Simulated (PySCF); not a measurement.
Computed with TPSSh-D3(BJ)/def2-TZVP // r2SCAN-D4/def2-SVP (PySCF). Isolated molecules, 0 K electronic values unless said otherwise. One relaxed conformer stands for a flexible species; it need not be the lowest. 

Reference species: [Cd(OCH3)(F)] (neutral, multiplicity 1).

- mean distance from the central atom to its bonded neighbours: 1.942 Å
- HOMO–LUMO gap: 4.50 eV

Changed species: [Cd(OCH3)(Cl)] (Y = Cl; the reference has Y = F).

Give the shifts of the mean distance from the central atom to its bonded neighbours and HOMO–LUMO gap.

the mean distance from the central atom to its bonded neighbours increases by 0.181 Å, to 2.123 Å; the HOMO–LUMO gap falls by 0.03 eV, to 4.47 eV.
